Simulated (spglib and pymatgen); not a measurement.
Space group P4₂/mnm (No. 136); a = 9.713 Å, b = 9.713 Å, c = 5.005 Å, α = 90.00°, β = 90.00°, γ = 90.00°

```
atom  site  symmetry       x       y       z
----  ----  --------  ------  ------  ------
Os      2a      m.mm  0.0000  0.0000  0.0000
Os      8i       m..  0.0686  0.7361  0.0000
W       4f      m.2m  0.3964  0.3964  0.0000
W       8i       m..  0.1310  0.4627  0.0000
W       8j       ..m  0.1806  0.1806  0.2502
```

Primitive lattice vectors (Å):
```
9.7125  0.0000  0.0000
0.0000  9.7125  0.0000
0.0000  0.0000  5.0047
```

Question: Compute the reciprocal basis b1, b2, b3 (a_i·b_j = 2π δ_ij).

Answer: rows in 1/Å:
```
0.6469  0.0000  0.0000
0.0000  0.6469  0.0000
0.0000  0.0000  1.2555
```

Zone volume 0.5254 Å⁻³.

Question: How many irreducible k-points remain of a Γ-centred 5×5×9 mesh, with time reversal?

Answer: 30 of 225.

Structure: Materials Project mp-1192771, relaxed with DFT. Worked out with spglib and pymatgen to 0.01 Å.
